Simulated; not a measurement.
A set of related cells and their density of states at the Fermi level.

Cell A: Ta (bcc, Im-3m), 1 atom in the cell, k-point mesh 26×26×26 on the run's own vectors.
```xyz
1
Lattice="-1.6602 1.6602 1.6602 1.6602 -1.6602 1.6602 1.6602 1.6602 -1.6602" Properties=species:S:1:pos:R:3 pbc="T T T"
Ta     0.0000     0.0000     0.0000
```

Cell B: Ta (P-42₁m), 30 atoms in the cell; this is a cell whose start was taken from, or built on, an entry of a structure database, and that this text hasn't matched to a measured one, k-point mesh 9×5×5 on the run's own vectors.
```xyz
30
Lattice="0.0000 0.0000 5.3420 10.2394 0.0000 0.0000 0.0000 10.2394 0.0000" Properties=species:S:1:pos:R:3 pbc="T T T"
Ta     0.0000     5.1197     1.3311
Ta     5.1197     0.0000     4.0109
Ta     9.5539     7.7933     1.3314
Ta     7.7933     0.6855     4.0106
Ta     0.6855     2.4461     1.3314
Ta     2.4461     9.5539     4.0106
Ta     4.4342     7.5658     4.0106
Ta     2.6736     4.4342     1.3314
Ta     5.8052     2.6736     4.0106
Ta     7.5658     5.8052     1.3314
Ta     8.9200     0.3567     1.3393
Ta     0.3567     1.3194     4.0027
Ta     1.3194     9.8827     1.3393
Ta     9.8827     8.9200     4.0027
Ta     3.8003     4.7630     4.0027
Ta     5.4764     3.8003     1.3393
Ta     6.4391     5.4764     4.0027
Ta     4.7630     6.4391     1.3393
Ta     9.1677     6.1914     4.0005
Ta     6.1914     1.0717     1.3415
Ta     1.0717     4.0480     4.0005
Ta     4.0480     9.1677     1.3415
Ta     6.9773     8.3818     0.0047
Ta     8.3818     3.2621     5.3373
Ta     3.2621     1.8576     0.0047
Ta     1.8576     6.9773     5.3373
Ta     8.3817     3.2620     2.6740
Ta     3.2620     1.8577     2.6680
Ta     1.8577     6.9774     2.6740
Ta     6.9774     8.3817     2.6680
```

Computed with an electronic-structure code (plane waves, PAW), the program's default PAW set, cutoff 500 eV. The structures are at rest with PBE; other levels are single points on them. Neutral cells; Fermi-Dirac smearing of at most 0.10 eV in the solids, energies taken to zero width. The lattices are those relaxed with PBE, so at other levels the solids can be strained. Larger cells are relaxed from a start prepared with the learned potential CHGNet, on a coarser mesh till forces fall under 0.03 eV/Å, which some starts already meet. No structure search was made; lower ones may exist. Spin-orbit coupling is left out. A dispersion term ran beside these levels; it doesn't touch the electrons. Both spins, broadened by a Gaussian of 0.2 eV on the run's mesh.

Q: Predict the density of states at the Fermi level (states/eV per atom) of each cell with r2SCAN.

A: 
```csv
cell,r2SCAN
A,1.3
B,0.76
```

With r2SCAN the value of A exceeds that of B by 0.54 states/eV per atom.

The program is a code for electronic structure.
